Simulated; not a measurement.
# What Cs3SeBr (built on the sites of a database entry of K3BrO) distorts into, part 3 of 3

Wanted: the energy along a soft mode of Cs3SeBr (built on the sites of a database entry of K3BrO) and the structure at the end.

DFT PBE, scalar-relativistic, plane waves, norm-conserving pseudopotentials.

So far. Step 5 (Energy along the mode, all amplitudes (two of the runs …): The lowest of the steps tried is the last one, at 0.6 Å, 20.6 meV/atom below the parent; the bottom of the well need not coincide with a step. Step 7 (The new phase in its own primitive cell): The largest force component left is 0.51 meV/Å and the pressure is -0.002 GPa, within the tolerances set. The cell now holds 67.93 Å³/atom. The relaxed cell has a = 9.679, c = 12.560 Å (conventional setting).

The structure was built from a prototype and need not be the compound's stable phase.

## Step 8: Modes of the new phase, k-mesh 6×6×6

A relaxed structure may still be a saddle point, so its zone-centre modes are computed. The response to a homogeneous field gives the Born charges and the dielectric tensor.

Contents of input.yaml:

```yaml
crystal:
  lattice:
    - [4.8393638599, 2.7940080272, 4.1866138184]
    - [-4.8393638599, 2.7940080272, 4.1866138184]
    - [0.0, -5.5880160545, 4.1866138184]
  atoms:
    - { symbol: Cs, position: [0.9596737919, 0.4988952713, 0.9596737919] }
    - { symbol: Cs, position: [0.4988952713, 0.9596737919, 0.9596737919] }
    - { symbol: Cs, position: [0.9596737919, 0.9596737919, 0.4988952713] }
    - { symbol: Br, position: [0.6013483473, 0.6013483473, 0.6013483473] }
    - { symbol: Se, position: [0.0037900561, 0.0037900561, 0.0037900561] }
kpoints:
  mp_grid: { grid: [6, 6, 6] }
hamiltonian:
  xc: pbe
  pseudopotentials: { kind: nc }
scf:
  occupations: { method: fixed }
output:
  eigenvalues: true
phonons:
  method: dfpt
  dielectric: true
  rigid_motions: translations
```

On the command line:

```bash
$ dft run input.yaml --threads 8 --pin off --max-ram 14336MiB --backend cpu --events-out ev --progress --plain --runs-dir out
```

Numbers of over 12 decimals in the logs are rounded to 6 here.

Output:

```text
[...]
Crystal: 5 atoms, lattice volume = 339.649 Å³
Basis set: ecut = 1170.089609 eV, 30821 PW (Γ), exchange–correlation on 160×160×160 points (8 copies of the dense FFT grid, shifted against one another)
Bands: 30, of which v1, the nominal top of the filled ones, is band 25 counted from 1 (24 counted from 0)
Symmetry: 6 space group operations
k-points: 112 of 216 (irreducible under 1 space group operation, time reversal used)
[...]
SCF iter   1: F=—  HF=-5747.959457 eV  |F-HF|=—  |Δ(HF+E_count)|=         —  Δρ=3.33e-2  dr2=7.03e0  ethr=3.10e-3  ⟨swp⟩=6.9  Hψ=14408  notcnv=0  defer=298
[...]
SCF iter  11: F=-5745.369918 eV  HF=-5745.369918 eV  |F-HF|=4.55e-11  |Δ(HF+E_count)|=   1.90e-9  Δρ=1.28e-7  dr2=6.86e-11  ethr=1.00e-12  ⟨swp⟩=23.8  Hψ=35177  notcnv=0
SCF 1 converged in 11 iterations: F = -5745.369918 eV  dr2 = 6.86e-11
NSCF: frozen V_eff on 6 k-points
DFPT response loops at Γ: preconditioner auto → none (the input reference at scf.mixing.eps_inf says where Resta's filter doesn't serve); β = 0.50; Broyden in place of MSR1
the run's response loops start from zero, take more passes and end by a threshold: the memory limit or budget leaves too little room for the subspace of the ground state's own states beside the solves, or none could be made (phonons.method)
── the response to a field inside a basis, on 6×6×6 k-points: an SCF that follows is theirs, and a resumed run solves both again ──
Bands: 26, of which v1, the nominal top of the filled ones, is band 25 counted from 1 (24 counted from 0)
k-points: 28 of 216 (time reversal used)
[...]
Eigensolver: Dense (28 Hₖ)
SCF iter   1: F=—  HF=-5745.321866 eV  |F-HF|=—  |Δ(HF+E_count)|=         —  Δρ=1.12e-4  dr2=1.09e-5  ethr=1.00e-1
[...]
SCF iter   3: F=-5745.321879 eV  HF=-5745.321879 eV  |F-HF|=2.27e-8  |Δ(HF+E_count)|=   4.16e-6  Δρ=3.13e-6  dr2=4.09e-8  ethr=6.17e-9
SCF 1 converged in 3 iterations: F = -5745.321879 eV  dr2 = 4.09e-8
[...]
SCF converged after 11 iterations
Free energy (F): -5745.369918 eV
[...]
Internal energy: -5745.369918 eV  (E = F + TS)
E sigma→0 (E₀):  -5745.369918 eV
Fermi energy:    2.190726 eV
[...]
--- Band table (eV; the first three rows and the last of 112) ---
  k-point 0: bands = [... 21 lower, -0.1699, 2.1582, 2.1907, 2.1907, 3.3798, 5.1258, 5.1258, 5.5006, ... 1 higher]
  k-point 1: bands = [... 21 lower, -0.1713, 1.9633, 2.1741, 2.1822, 3.5540, 5.0982, 5.2208, 5.4843, ... 1 higher]
  k-point 2: bands = [... 21 lower, -0.1701, 1.6358, 2.1422, 2.1544, 3.9723, 4.9179, 5.4786, 5.5467, ... 1 higher]
  k-point 111: bands = [... 21 lower, -0.1718, 1.3884, 1.3884, 1.4012, 4.8366, 5.5618, 5.5863, 5.5863, ... 1 higher]
--- Phonons (Γ-DFPT): 6 representative perturbations + reference, on 112 of 216 k-points (Σ response iterations 45) ---
  k mesh reduced under 1 symmetry operation, with k and −k counted as one. Each operation leaves every solved perturbation unchanged. A smaller set is not considered because the run solves the response to a homogeneous field
  ASR residual: 7.578e-4 → 0.000e0 eV/Å²; symmetrization residual: 1.173e-4 eV/Å²
  ASR residual per site (eV/Å²): 2.62e-4 2.62e-4 2.62e-4 6.28e-5 7.58e-4
[...]
ε∞ (high-frequency dielectric tensor):
        2.608543     0.000000     0.000000
        0.000000     2.608543     0.000000
        0.000000     0.000000     2.604340
  softest optical mode at Γ: -15.45 cm⁻¹; the repairs (sum rule, projections) moved no ω² at Γ by more than (3.04 cm⁻¹)²
  Born effective charges Z* (e; rows j = field, columns β = displacement):
    site 0:
         1.30968   -0.29073   -0.28482
        -0.29073    0.97397    0.16444
        -0.27944    0.16134    1.13717
    site 1:
         1.30968    0.29073    0.28482
         0.29073    0.97397    0.16444
         0.27944    0.16134    1.13717
    site 2:
         0.80611    0.00000    0.00000
         0.00000    1.47753   -0.32888
         0.00000   -0.32267    1.13717
    site 3:
        -1.19501   -0.00000   -0.00000
        -0.00000   -1.19501   -0.00000
        -0.00000   -0.00000   -1.19324
    site 4:
        -2.23046    0.00000   -0.00000
         0.00000   -2.23046   -0.00000
        -0.00000   -0.00000   -2.21827
  Z* charge neutrality: 8.766e-3 e pre-enforcement
  solved inside a basis spanned on kpoints, on 6×6×6 k-points, its susceptibility summed on 10×10×10: ε∞ is read to err by 7.3e-3, Z* by 2.3e-2 e (field_mesh: kpoints solves on kpoints); Z* is corrected for what the basis lacks
  optical modes at Γ without the LO–TO term, one row a degenerate level:
      ω (cm⁻¹)  modes    IR ((D/Å)²/amu)
        -15.45      1             0.0000
        -11.54      2             0.7213
         39.60      2             0.3779
         46.82      1             0.0300
         49.97      2             0.5078
         65.88      1             0.9371
         92.11      2             3.6561
         94.89      1             1.6092
  optical modes at Γ + LO–TO along q̂ = [1.0000, 0.0000, 0.0000]:
      ω (cm⁻¹)  modes    IR ((D/Å)²/amu)
        -15.45      1             0.0000
        -11.54      1             0.3606
         16.39      1             0.0712
         39.60      1             0.1890
         42.28      1             0.0380
         46.82      1             0.0300
         49.97      1             0.2539
         54.80      1             0.1459
         65.88      1             0.9371
         92.11      1             1.8280
         94.89      1             1.6092
        117.01      1             2.3764
  optical modes at Γ + LO–TO along q̂ = [0.0000, 1.0000, 0.0000]:
      ω (cm⁻¹)  modes    IR ((D/Å)²/amu)
        -15.45      1             0.0000
        -11.54      1             0.3606
[...]
65.88      1             0.9371
         92.11      1             1.8280
         94.89      1             1.6092
        117.01      1             2.3764
  optical modes at Γ + LO–TO along q̂ = [0.0000, 0.0000, 1.0000]:
      ω (cm⁻¹)  modes    IR ((D/Å)²/amu)
        -15.45      1             0.0000
        -11.54      2             0.7213
         39.60      2             0.3779
         47.11      1             0.0043
         49.97      2             0.5078
         73.72      1             0.1887
         92.11      2             3.6561
        118.72      1             2.3834
```

It took 17 min on 8 threads of Arm Neoverse V2, shared host; peak memory 12 GiB; 2.2 h of CPU time.

This step gave:

```
sum-rule residual before enforcement                    : 7.58e-4 eV/Å²
miss of the charge sum rule                             : 0.008766 e
estimated error of the dielectric tensor                : 0.007336
estimated error of the Born charges                     : 0.02271 e
point group                                             : 3m
highest optical mode at the zone centre (no LO-TO term) : 94.89 cm⁻¹
lowest optical zone-centre mode                         : -15.45 cm⁻¹
mean high-frequency dielectric constant                 : 2.607
largest Born charge (third of the trace)                : -2.226 e
top of the zone-centre spectrum with the field          : 118.7 cm⁻¹
```

Without the LO-TO term. Patterns of degenerate modes are one choice out of their space. The modes at Γ (shares of kinetic energy by element, %) (negative means imaginary):

| mode | frequency (cm⁻¹) | symmetry | Cs % | Br % | Se % |
| --- | --- | --- | --- | --- | --- |
| 1 | -15.4 | A2 | 100 | 0 | 0 |
| 2 | -11.5 | E | 67 | 32 | 1 |
| 3 | -11.5 | E | 67 | 32 | 1 |
| 4 | 0.0 | acoustic | 72 | 14 | 14 |
| 5 | 0.0 | acoustic | 72 | 14 | 14 |
| 6 | 0.0 | acoustic | 72 | 14 | 14 |
| 7 | 39.6 | E | 76 | 1 | 23 |
| 8 | 39.6 | E | 76 | 1 | 23 |
| 9 | 46.8 | A1 | 52 | 21 | 27 |
| 10 | 50.0 | E | 44 | 53 | 3 |
| 11 | 50.0 | E | 44 | 53 | 3 |
| 12 | 65.9 | A1 | 33 | 64 | 3 |
| 13 | 92.1 | E | 41 | 0 | 59 |
| 14 | 92.1 | E | 41 | 0 | 59 |
| 15 | 94.9 | A1 | 43 | 0 | 57 |

Displacements in mode 1 (-15.4 cm⁻¹), the largest set to 1:
```
Cs1 -0.50 -0.87  0.00
Cs2 -0.50  0.87  0.00
Cs3  1.00  0.00  0.00
Br4  0.00  0.00  0.00
Se5  0.00  0.00  0.00
```

Displacements in mode 15 (94.9 cm⁻¹), the largest set to 1:
```
Cs1  0.29 -0.17 -0.19
Cs2 -0.29 -0.17 -0.19
Cs3  0.00  0.34 -0.19
Br4  0.00  0.00 -0.06
Se5  0.00  0.00  1.00
```

Optical modes at the zone centre, without and with the macroscopic field of the longitudinal modes; each column is sorted by frequency, so a row need not hold one and the same mode. Modes with and without the field, by row:

| rank among optical modes | no field (cm⁻¹) | q along (1, 0, 0) (cm⁻¹) | q along (0, 0, 1) (cm⁻¹) |
| --- | --- | --- | --- |
| 1 | -15.4 | -15.4 | -15.4 |
| 2 | -11.5 | -11.5 | -11.5 |
| 3 | -11.5 | 16.4 | -11.5 |
| 4 | 39.6 | 39.6 | 39.6 |
| 5 | 39.6 | 42.3 | 39.6 |
| 6 | 46.8 | 46.8 | 47.1 |
| 7 | 50 | 50 | 50 |
| 8 | 50 | 54.8 | 50 |
| 9 | 65.9 | 65.9 | 73.7 |
| 10 | 92.1 | 92.1 | 92.1 |
| 11 | 92.1 | 94.9 | 92.1 |
| 12 | 94.9 | 117 | 118.7 |

Born charge (rows field, columns displacement) (e), principal values of the symmetric part by kind of site:

| atom | atoms with these values | low | middle | high | mean |
| --- | --- | --- | --- | --- | --- |
| Cs1 | 3 | 0.81 | 0.94 | 1.67 | 1.14 |
| Br4 | 1 | -1.20 | -1.20 | -1.19 | -1.19 |
| Se5 | 1 | -2.23 | -2.23 | -2.22 | -2.23 |

In full for Se5:

```
-2.23  0.00  0.00
 0.00 -2.23  0.00
 0.00  0.00 -2.22
```

High-frequency dielectric tensor:

```
2.61 0.00 0.00
0.00 2.61 0.00
0.00 0.00 2.60
```

Transverse modes; imaginary modes are left out. Infrared lines, with heights relative to the strongest:

| position (cm⁻¹) | label | relative intensity |
| --- | --- | --- |
| 40 | E | 10 |
| 47 | A1 | 0.8 |
| 50 | E | 14 |
| 66 | A1 | 26 |
| 92 | E | 100 |
| 95 | A1 | 44 |

Before it was imposed, the acoustic sum rule was missed by 7.6e-4 eV/Å² and the charge sum rule by 0.0088 e. Small misses are needed for a sound result but don't prove that mesh and cutoff are converged. The lowest optical mode is imaginary, 15.4i cm⁻¹, so the energy falls along it.

## Step 9: Summary of results

- unstable mode of the parent: q = (0, 0, 0), 38i cm⁻¹
- depth at the lowest point sampled: 20.6 meV/atom
- largest atomic shift at that point: 0.6 Å
- space group reached (within 0.01 Å): R3m
- energy gained over the parent (first relaxation, on the mesh of the frozen mode): 49.9 meV/atom
- volume per atom, phase reached: 67.9 Å³
- gap on the k-mesh, phase reached: 1.19 eV
- lowest optical zone-centre mode, phase reached: -15.4 cm⁻¹
- highest optical mode at the zone centre (no LO-TO term), phase reached: 94.9 cm⁻¹

What this shows: Along this mode the structure falls into R3m, 49.9 meV/atom below the parent. At the parent's cell the well is 20.59 meV/atom deep on the steps tried, with its lowest point at a shift of 0.6 Å. That is the last step tried, so the steps alone don't bracket the bottom of the well. Relaxing atoms and cell changes the gain by +29.28 meV/atom against the lowest step (energies at zero smearing). The new phase still has an imaginary mode at the zone centre of its cell, so it is a saddle point on the way to a lower structure. Of the 4 patterns followed to their end from this parent, this one ends 2.26 meV/atom above the lowest, Amm2. Another end point lies within 1 meV/atom; how such a difference moves with mesh and cutoff was not tested. Each path keeps the symmetry of its pattern, so a lower phase may lie along a pattern not tried. Spin-orbit coupling is left out, which can matter for the heavy elements here. The starting cell was built on a prototype and not taken from a measurement, so the phase need not exist.

[Logs are printed without paths, hosts, clocks, repeated set-up lines and the standing remarks that a program may print on its own settings, such as how far it seeks lower states.]

[Hosts, paths, dates, database ids (printed as entryN), source tags and the programs' standing remarks are cut or masked in the printed files.]
